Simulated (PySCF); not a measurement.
Gas-phase reaction: TiCl4.H2O → TiOCl2 + 2 Cl + 2 H

Computed with PySCF and rigid-rotor harmonic-oscillator thermochemistry at 1 bar. † marks an energy on the PBE0/def2-TZVP geometry and frequencies; other levels use their own. MP2 freezes the core. Open shells (unrestricted): Cl (multiplicity 2), H (multiplicity 2); the rest are closed-shell singlets. Spin-orbit splitting is ignored; it lowers the true energy and changes the entropy of Cl. Adducts (TiCl4.H2O) have no counterpoise correction, and HF, PBE, BLYP, B3LYP and PBE0 lack dispersion. TiCl4.H2O: computed as isolated molecules; such fragments, hydroxides, amides, oligomers or adducts are transient or little studied in the gas. MP2 isn't extrapolated to the basis-set limit. Warning, point group unlike the PBE0 one: TiOCl2 (PBE/def2-SVP).

```
level               ΔH°(298 K), kJ
------------------  --------------
MP2/def2-SVP†                  984
PBE/def2-SVP                  1112
PBE0/def2-SVP†                1100
r2SCAN/def2-TZVP†       (withheld)
ωB97X-V/def2-TZVP†      (withheld)
```

**Question.** What belongs in the gaps?

**Answer.** 
- r2SCAN/def2-TZVP†, ΔH°(298 K), kJ: 1134
- ωB97X-V/def2-TZVP†, ΔH°(298 K), kJ: 1099
